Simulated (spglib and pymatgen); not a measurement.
A powder of Cs2LiLaCl6 is cubic.

Simulated powder pattern, Cu Kα, λ = 1.54184 Å (kinematic, ideal powder, no thermal factors, no anomalous dispersion; the 18 strongest lines at most, above 1 %, up to 2θ = 90°):

```
2θ (°)  I/Imax (%)
------  ----------
14.13           28
23.18          100
27.25           22
28.48           45
33.01           73
36.07           12
40.72           47
43.31          7.2
47.38           50
49.69          7.1
53.38           22
56.21           16
58.95           17
64.21           25
69.25          7.6
74.12           12
78.87           21
88.19           17
```

Task: Assign Miller indices and find the cell.

Result: With 1/d² = (h² + k² + l²)/a², the values of sin²θ stand in the ratios 3 : 8 : 11 : 12 : 16 : 19 : 24 : 27 : 32 : 35 : 40 : 44 : 48 : 56 : 64 : 72 : 80 : 96. Centring F, a = 10.8548 Å, b = 10.8548 Å, c = 10.8548 Å, α = 90.00°, β = 90.00°, γ = 90.00°. Lines: 14.13° (111), 23.18° (220), 27.25° (311), 28.48° (222), 33.01° (400), 36.07° (331), 40.72° (422), 43.31° (511)+(333), 47.38° (440), 49.69° (531), 53.38° (620), 56.21° (622), 58.95° (444), 64.21° (642), 69.25° (800), 74.12° (822)+(660), 78.87° (840), 88.19° (844). The structure behind the pattern has space group Fm-3m (No. 225); the lines alone need not fix it.

Coordinates from mp-1112681 of the Materials Project (computed, not measured). Worked out with spglib and pymatgen to 0.01 Å.
